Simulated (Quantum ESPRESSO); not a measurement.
# Ce3InC: parallel and opposed starts, part 2 of 2

Aim: find out which collinear order of Ce3InC costs least.

Quantum ESPRESSO 7.5; PBE with U = 4.8 eV on Ce f (atomic projectors); plane waves with SSSP 1.3 efficiency PBE potentials, no spin-orbit coupling.

So far: Starting point; Run 1, typed as ferro +++.

## (3) Start 2: ferri ++−

Input file pw.in:

```
&CONTROL
  calculation = 'scf'
  prefix = 'pwscf'
  outdir = './tmp'
  pseudo_dir = './pseudo'
  disk_io = 'nowf'
  tprnfor = .true.
  tstress = .true.
/
&SYSTEM
  ibrav = 0
  celldm(1) = 8
  nat = 5
  ntyp = 4
  ecutwfc = 50
  ecutrho = 400
  nbnd = 37
  occupations = 'smearing'
  smearing = 'fd'
  degauss = 0.00734986
  nspin = 2
  starting_magnetization(1) = 0.0833
  starting_magnetization(2) = -0.0833
  starting_magnetization(3) = 0
  starting_magnetization(4) = 0
/
&ELECTRONS
  conv_thr = 1d-08
  electron_maxstep = 150
  mixing_beta = 0.3
/
ATOMIC_SPECIES
Ce1   140.1160 Ce.paw.z_12.atompaw.wentzcovitch.v1.2.upf
Ce2   140.1160 Ce.paw.z_12.atompaw.wentzcovitch.v1.2.upf
In    114.8180 In.pbe-dn-rrkjus_psl.0.2.2.UPF
C      12.0110 C.pbe-n-kjpaw_psl.1.0.0.UPF
CELL_PARAMETERS alat
   1.2098735297151    0.0000000000000    0.0000000000000
   0.0000000000000    1.2098735297151    0.0000000000000
   0.0000000000000    0.0000000000000    1.2098735297151
ATOMIC_POSITIONS crystal
Ce1     0.5000000000    0.5000000000    0.0000000000
Ce1     0.0000000000    0.5000000000    0.5000000000
Ce2     0.5000000000    0.0000000000    0.5000000000
In      0.0000000000    0.0000000000    0.0000000000
C       0.5000000000    0.5000000000    0.5000000000
K_POINTS automatic
6 6 6 0 0 0
HUBBARD {atomic}
U Ce1-4f 4.8000
U Ce2-4f 4.8000
```

On the command line:

```bash
OMP_NUM_THREADS=1 mpirun -n 4 pw.x -nk 4 -in pw.in > pw.out
```

What it wrote:

```text
     [... lines left out ...]
Program PWSCF v.7.5 starts
     [... lines left out ...]
     number of atoms/cell      =            5
     [... lines left out ...]
     number of electrons       =        53.00
     number of Kohn-Sham states=           37
     kinetic-energy cutoff     =      50.0000  Ry
     charge density cutoff     =     400.0000  Ry
     scf convergence threshold =      1.0E-08
     [... lines left out ...]
     16 Sym. Ops., with inversion, found
     [... lines left out ...]
     number of k points=    40  Fermi-Dirac smearing, width (Ry)=  0.0073
     [... lines left out ...]
     iteration #150     ecut=    50.00 Ry     beta= 0.30
     [... lines left out ...]
     estimated scf accuracy    <       0.00133602 Ry
     total magnetization       =     1.98 Bohr mag/cell
     absolute magnetization    =     2.48 Bohr mag/cell
     [... lines left out ...]
     convergence NOT achieved after 150 iterations: stopping
[key lines of the parts left out:]
total energy              =   -1609.19777483 Ry
```

Elapsed: 34 min, on 4 MPI ranks of Arm Neoverse V1, shared host; peak memory 2.1 GiB.

Residual by cycle:

cycle, log10 residual and a bar from the least value:
```
        1        2.5 ##############################
       15        1.8 #########################
       28        1.0 ####################
       42        0.7 #################
       55       -1.5 ##
       69       -0.2 ###########
       82       -1.4 ##
       96        1.2 #####################
      109        0.1 #############
      123       -1.6 #
      136        0.1 #############
      150       -1.7
```

No converged result was reached; the numbers in the log don't describe the system.

After 150 cycles the residual stands at 0.018, against 0.14 at cycle 76 and a least value of 0.015. The cap of 150 cycles in the input ended the loop.

## (4) Start 3: no spin polarisation

Input file pw.in:

```
&CONTROL
  calculation = 'scf'
  prefix = 'pwscf'
  outdir = './tmp'
  pseudo_dir = './pseudo'
  disk_io = 'nowf'
  tprnfor = .true.
  tstress = .true.
/
&SYSTEM
  ibrav = 0
  celldm(1) = 8
  nat = 5
  ntyp = 3
  ecutwfc = 50
  ecutrho = 400
  nbnd = 36
  occupations = 'smearing'
  smearing = 'fd'
  degauss = 0.00734986
/
&ELECTRONS
  conv_thr = 1d-08
  electron_maxstep = 150
  mixing_beta = 0.3
/
ATOMIC_SPECIES
Ce    140.1160 Ce.paw.z_12.atompaw.wentzcovitch.v1.2.upf
In    114.8180 In.pbe-dn-rrkjus_psl.0.2.2.UPF
C      12.0110 C.pbe-n-kjpaw_psl.1.0.0.UPF
CELL_PARAMETERS alat
   1.2098735297151    0.0000000000000    0.0000000000000
   0.0000000000000    1.2098735297151    0.0000000000000
   0.0000000000000    0.0000000000000    1.2098735297151
ATOMIC_POSITIONS crystal
Ce      0.5000000000    0.5000000000    0.0000000000
Ce      0.0000000000    0.5000000000    0.5000000000
Ce      0.5000000000    0.0000000000    0.5000000000
In      0.0000000000    0.0000000000    0.0000000000
C       0.5000000000    0.5000000000    0.5000000000
K_POINTS automatic
6 6 6 0 0 0
HUBBARD {atomic}
U Ce-4f 4.8000
```

What it wrote:

```text
     [... lines left out ...]
Program PWSCF v.7.5 starts
     [... lines left out ...]
     number of atoms/cell      =            5
     [... lines left out ...]
     number of electrons       =        53.00
     number of Kohn-Sham states=           36
     kinetic-energy cutoff     =      50.0000  Ry
     charge density cutoff     =     400.0000  Ry
     scf convergence threshold =      1.0E-08
     [... lines left out ...]
     48 Sym. Ops., with inversion, found
     [... lines left out ...]
     number of k points=    20  Fermi-Dirac smearing, width (Ry)=  0.0073
     [... lines left out ...]
     iteration # 60     ecut=    50.00 Ry     beta= 0.30
     [... lines left out ...]
     Tr[ns(  1)] =   0.87971
     [... lines left out ...]
     Tr[ns(  2)] =   0.87971
     [... lines left out ...]
     Tr[ns(  3)] =   0.87971
     [... lines left out ...]
     the Fermi energy is    11.6103 ev
!    total energy              =   -1609.03171798 Ry
     estimated scf accuracy    <          2.9E-09 Ry
     smearing contrib. (-TS)   =      -0.02827517 Ry
     [... lines left out ...]
     convergence has been achieved in  60 iterations
     [... lines left out ...]
     Total force =     0.000000     Total SCF correction =     0.000000
     [... lines left out ...]
          total   stress  (Ry/bohr**3)                   (kbar)     P=      -30.27
     [... lines left out ...]
```

Elapsed: 4.6 min, on 4 MPI ranks; peak memory 1.7 GiB; 19 min of CPU time.

Numbers from this step:

```
smearing term TS : 0.3847 eV
pressure         : -3.027 GPa
final state      : non-magnetic (no spin polarisation)
```

## (5) The states side by side

An order is kept where moments of 0.15 μB or more survive with the typed signs; meshes match where a doubled cell samples the same k points as the first cell.

Orders:

```
               start    final state  typed order kept  energy over the lowest (meV a seeded atom)  largest site moment (μB)  net moment (μB a cell of the first run)  mesh matched  CPU time (s)
           ferro +++  ferromagnetic               yes                                           0                    0.8747                                     2.87           yes          1235
no spin polarisation   non-magnetic                 -                                       342.8                         0                                        0           yes          1111
```

## (6) Occupations of the corrected shells in the lowest state

Occupations of the Hubbard shells:

```
block  type  shell  spin  electrons                         occupation numbers
    1    Ce     4f    up     0.9994  0.003 0.007 0.008 0.008 0.022 0.475 0.475
    1    Ce     4f  down     0.0689  0.002 0.004 0.004 0.005 0.014 0.014 0.025
    2    Ce     4f    up     0.9994  0.003 0.007 0.008 0.008 0.022 0.475 0.475
    2    Ce     4f  down     0.0689  0.002 0.004 0.004 0.005 0.014 0.014 0.025
    3    Ce     4f    up     0.9994  0.003 0.007 0.008 0.008 0.022 0.475 0.475
    3    Ce     4f  down     0.0689  0.002 0.004 0.004 0.005 0.014 0.014 0.025
```

## (7) What came out

* state of the parallel start: ferromagnetic (from ferro +++)
* largest site moment: 0.875 μB
* state without moments (under the same U): 343 meV a seeded atom higher

In words: Under a U the spinless run pays the Hubbard penalty of a partly filled shell, so its energy overstates what forming the moments gains. No opposed start converged, so the orders are not ranked. Open 4f shells have many stationary orbital fillings, so the state need not be the lowest, and spin-only moments miss the orbital part. Energies are free energies at an electronic temperature of 1160 K, which lowers moments and differences where the moments are itinerant. Degenerate orbitals of a corrected shell are partly filled. Whether a state of lower symmetry lies under this one was not tested; under a U it often does.

[Logs and program files are shortened in this print: banners, set-up blocks, solver, clock and traceback lines can be left out without a mark of their own.]

[Logs are printed without paths, hosts, clocks, repeated set-up lines and the standing remarks that a program may print on its own settings, such as how far it seeks lower states.]

[Hosts, paths, dates, database ids (printed as entryN), source tags and the programs' standing remarks are cut or masked in the printed files.]

[Where a cell is said to come from a database of computed structures, the database is the Materials Project.]
